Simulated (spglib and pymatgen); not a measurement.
The cell below is in an arbitrary setting: basis, origin, orientation and order of atoms are not standard.

```yaml
crystal:
  lattice:
    - [5.08318, 0.00000, 9.74956]
    - [5.08318, 0.00000, 0.00000]
    - [-7.62477, 4.40216, 0.00000]
  atoms:
    - { symbol: Al, position: [0.13696, 0.28847, 0.52257] }
    - { symbol: Al, position: [0.63696, 0.78847, 0.85590] }
    - { symbol: Ca, position: [0.88696, 0.53847, 0.18924] }
    - { symbol: Ca, position: [0.38696, 0.03847, 0.18924] }
    - { symbol: F, position: [0.24383, 0.86841, 0.22055] }
    - { symbol: F, position: [0.74383, 0.40193, 0.56506] }
    - { symbol: F, position: [0.03009, 0.70853, 0.53374] }
    - { symbol: F, position: [0.53009, 0.17501, 0.84473] }
    - { symbol: F, position: [0.74383, 0.27446, 0.15792] }
    - { symbol: F, position: [0.24383, 0.90193, 0.53374] }
    - { symbol: F, position: [0.53009, 0.20853, 0.15792] }
    - { symbol: F, position: [0.74383, 0.36841, 0.84473] }
    - { symbol: F, position: [0.03009, 0.80248, 0.22055] }
    - { symbol: F, position: [0.24383, 0.77446, 0.81341] }
    - { symbol: F, position: [0.53009, 0.30248, 0.56506] }
    - { symbol: F, position: [0.03009, 0.67501, 0.81341] }
    - { symbol: Li, position: [0.63696, 0.78847, 0.52257] }
    - { symbol: Li, position: [0.13696, 0.28847, 0.85590] }
```

### Question
Determine the space group and list the independent atoms.

### Answer
Trigonal, point group -3m, Pearson symbol hP18; the primitive cell holds 18 atoms. Sites, in one of the equivalent choices of origin:

Space group P-31c (No. 163); a = 5.083 Å, b = 5.083 Å, c = 9.750 Å, α = 90.00°, β = 90.00°, γ = 120.00°

```csv
atom,site,symmetry,x,y,z
Li,2c,3.2,0.3333,0.6667,0.2500
Ca,2b,-3..,0.0000,0.0000,0.0000
Al,2d,3.2,0.6667,0.3333,0.2500
F,12i,1,0.3758,0.0313,0.1431
```

Coordinates from mp-6134 of the Materials Project (computed, not measured). Worked out with spglib and pymatgen to 0.01 Å.
